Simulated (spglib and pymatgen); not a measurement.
Film: TbAl3, R-3m, hexagonal axes (No. 166), a = b = 6.2026 Å, c = 20.9740 Å, α = β = 90.00°, γ = 120.00°.

Substrate: GaAs, F-43m (No. 216), a = b = c = 5.7502 Å, α = β = γ = 90.00°; face (001).

**Question.** Find a small coincidence cell for low-index faces of TbAl3 on GaAs (001), and its misfit.

**Answer.** One answer among several that fit: lattice matching after Zur and McGill, cells up to 250 Å², about 3 % in length and 1 % in angle, strain as put on the film; geometry alone, chemistry at the interface ignored.

```csv
film face,film meshes,substrate meshes,area (Å²),side 1 (Å),side 2 (Å),angle (°),strain 1 (%),strain 2 (%)
(001),none,–,–,–,–,–,–,–
(100),none,–,–,–,–,–,–,–
(110),none,–,–,–,–,–,–,–
(012),5,15,248.0,14.66,17.25,78.7,-0.2,+2.1
```

GaAs: Structure: Materials Project mp-2534, relaxed with DFT.

The structure is the DFT-relaxed one (GGA, GGA+U or r2SCAN) of Materials Project entry mp-369. By spglib and pymatgen, symprec 0.01 Å.
